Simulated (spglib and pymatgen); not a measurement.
**MnNi: one structure**

The cell below is in an arbitrary setting: basis, origin, orientation and order of atoms are not standard.

```
MnNi
1.0
    0.00000    -2.94866     2.84470
    2.94866     2.94866    -2.84470
    0.00000     0.00000     2.84470
Mn Ni
1 1
Direct
  0.72233   0.26763   0.17097
  0.72233   0.76763   0.17097
```

Task: Determine the space group and list the independent atoms.

Result: Tetragonal, point group 4/mmm, Pearson symbol tP2; the primitive cell holds 2 atoms. Sites, in one of the equivalent choices of origin:

Space group P4/mmm (No. 123); a = 2.949 Å, b = 2.949 Å, c = 2.845 Å, α = 90.00°, β = 90.00°, γ = 90.00°

| atom | site | symmetry | x | y | z |
|---|---|---|---|---|---|
| Mn | 1a | 4/mmm | 0.0000 | 0.0000 | 0.0000 |
| Ni | 1d | 4/mmm | 0.5000 | 0.5000 | 0.5000 |

Structure: Materials Project mp-1797, relaxed with DFT. Worked out with spglib and pymatgen to 0.01 Å.
